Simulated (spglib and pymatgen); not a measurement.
Sr10Al4Si6O: a form to analyse

The cell below is in an arbitrary setting: basis, origin, orientation and order of atoms are not standard.

```xyz
21
Lattice="0.0000 0.0000 18.4983 2.4184 -6.6793 9.2491 0.0000 13.3585 0.0000" Properties=species:S:1:pos:R:3 pbc="T T T"
Al     1.5034    -0.9174    23.2817
Al     1.5034     3.2879     7.3953
Al     1.5034     3.2879    23.2817
Al     1.5034    -0.9174     7.3953
O      1.5034     1.1852    15.3385
Si     1.5034     1.1852     8.7827
Si     1.5034     1.1852    21.8943
Si     1.5034    -3.1135    22.1496
Si     1.5034    -3.1135     8.5274
Si     1.5034     5.4840     8.5274
Si     1.5034     5.4840    22.1496
Sr     1.5034     5.6871    18.9124
Sr     1.5034    -3.3166    11.7646
Sr     1.5034     5.6871    11.7646
Sr     1.5034     7.8645    15.3385
Sr     1.5034    -3.3166    18.9124
Sr     1.5034     3.6846    15.3385
Sr     1.5034     1.1852    18.2298
Sr     1.5034     1.1852    12.4472
Sr     1.5034     7.8645     6.0894
Sr     1.5034    -1.3141    15.3385
```

Task: What is the symmetry of this crystal? Give space group, standard cell and sites.

Result: Orthorhombic, point group mmm, Pearson symbol oI42; the primitive cell holds 21 atoms. Sites, in one of the equivalent choices of origin:

Space group Immm (No. 71); a = 4.837 Å, b = 13.359 Å, c = 18.498 Å, α = β = γ = 90.00°

```json
[
 {"atom": "Sr", "site": "4i", "symmetry": "mm2", "x": "0.0000", "y": "0.0000", "z": "0.1563"},
 {"atom": "Sr", "site": "4g", "symmetry": "m2m", "x": "0.0000", "y": "0.1871", "z": "0.0000"},
 {"atom": "Sr", "site": "8l", "symmetry": "m..", "x": "0.0000", "y": "0.3370", "z": "0.1932"},
 {"atom": "Sr", "site": "2b", "symmetry": "mmm", "x": "0.5000", "y": "0.0000", "z": "0.0000"},
 {"atom": "Sr", "site": "2d", "symmetry": "mmm", "x": "0.0000", "y": "0.5000", "z": "0.0000"},
 {"atom": "Al", "site": "8l", "symmetry": "m..", "x": "0.0000", "y": "0.1574", "z": "0.4294"},
 {"atom": "Si", "site": "8l", "symmetry": "m..", "x": "0.0000", "y": "0.3218", "z": "0.3682"},
 {"atom": "Si", "site": "4i", "symmetry": "mm2", "x": "0.0000", "y": "0.0000", "z": "0.3544"},
 {"atom": "O", "site": "2a", "symmetry": "mmm", "x": "0.0000", "y": "0.0000", "z": "0.0000"}
]
```

Structure: Materials Project mp-556496, relaxed with DFT. Worked out with spglib and pymatgen to 0.01 Å.
